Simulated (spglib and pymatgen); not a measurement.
The cell below is in an arbitrary setting: basis, origin, orientation and order of atoms are not standard.

```yaml
crystal:
  lattice:
    - [0.25727, -5.04970, 1.58981]
    - [7.71426, -1.05671, -1.56752]
    - [0.01427, -8.37098, 5.71331]
  atoms:
    - { symbol: F, position: [0.03298, 0.19979, 0.55214] }
    - { symbol: F, position: [0.41680, 0.00788, 0.07758] }
    - { symbol: F, position: [0.64916, 0.39170, 0.46140] }
    - { symbol: F, position: [0.41680, 0.50788, 0.31446] }
    - { symbol: F, position: [0.03298, 0.69979, 0.22372] }
    - { symbol: F, position: [0.64916, 0.89170, 0.69828] }
    - { symbol: Fe, position: [0.53298, 0.94979, 0.38793] }
    - { symbol: Fe, position: [0.53298, 0.44979, 0.88793] }
    - { symbol: Na, position: [0.03298, 0.69979, 0.88960] }
    - { symbol: Na, position: [0.03298, 0.19979, 0.88626] }
```

Task: Reduce this cell to its standard setting and name the space group.

Result: Orthorhombic, point group mmm, Pearson symbol oS20; the primitive cell holds 10 atoms. Sites, in one of the equivalent choices of origin:

Space group Cmcm (No. 63); a = 3.108 Å, b = 10.135 Å, c = 7.309 Å, α = β = γ = 90.00°

```tsv
atom	site	symmetry	x	y	z
Na	4c	m2m	0.0000	0.2483	0.2500
Fe	4a	2/m..	0.0000	0.0000	0.0000
F	4c	m2m	0.0000	0.0858	0.7500
F	8f	m..	0.0000	0.6316	0.0581
```

The structure is the DFT-relaxed one (GGA, GGA+U or r2SCAN) of Materials Project entry mp-1078217. Worked out with spglib and pymatgen to 0.01 Å.
